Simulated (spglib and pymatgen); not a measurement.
A powder of Tb₄MgNi is cubic.

Simulated powder pattern, Cu Kα, λ = 1.54184 Å (kinematic, ideal powder, no thermal factors, no anomalous dispersion; the 18 strongest lines at most, above 1 %, up to 2θ = 90°):

```tsv
2θ (°)	I/Imax (%)
11.25	15
13.00	6.6
28.57	56
32.20	65
34.21	100
37.35	29
47.69	12
51.54	9.3
55.21	19
57.41	58
58.71	14
68.56	13
70.52	10.0
71.68	9.7
83.73	9.7
85.57	11
86.68	17
88.51	16
```

Task: Assign Miller indices and find the cell.

Result: Centring F, a = b = c = 13.619 Å, α = β = γ = 90.00°. Lines: 11.25° (111), 13.00° (200), 28.57° (331), 32.20° (422), 34.21° (511)+(333), 37.35° (440), 47.69° (551)+(711), 51.54° (553)+(731), 55.21° (733), 57.41° (660)+(822), 58.71° (555)+(751), 68.56° (933)+(755), 70.52° (862)+(10 2 0), 71.68° (951)+(773), 83.73° (973)+(11 3 3), 85.57° (884)+(12 0 0), 86.68° (11 5 1)+(777), 88.51° (10 6 4)+(12 2 2). The structure behind the pattern has space group F-43m (No. 216); the lines alone need not fix it.

Structure: Materials Project mp-1208458, relaxed with DFT. Worked out with spglib and pymatgen to 0.01 Å.
